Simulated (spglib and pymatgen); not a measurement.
## AgPtO2 in P2/m

Space group P2/m (No. 10); a = 6.337 Å, b = 3.139 Å, c = 6.446 Å, α = 90.00°, β = 117.70°, γ = 90.00°

```tsv
atom	site	symmetry	x	y	z
Ag	1d	2/m	0.5000	0.0000	0.0000
Ag	1g	2/m	0.5000	0.0000	0.5000
Pt	1f	2/m	0.0000	0.5000	0.5000
Pt	1a	2/m	0.0000	0.0000	0.0000
O	2m	m	0.2337	0.0000	0.6316
O	2n	m	0.0852	0.5000	0.2283
```

**Question.** How many optical modes are there at Γ, of which symmetry, and which show in IR and Raman spectra?

**Answer.** Point group 2/m, 8 atoms in the primitive cell, 24 modes. Γ = 4Ag + 2Bg + 6Au + 12Bu. Acoustic: Au + 2Bu. IR active: 5Au + 10Bu. Raman active: 4Ag + 2Bg. Silent: none. (Labels as in phonopy's character tables, standard setting.)

Structure: Materials Project mp-997006, relaxed with DFT. Worked out with spglib and pymatgen to 0.01 Å.
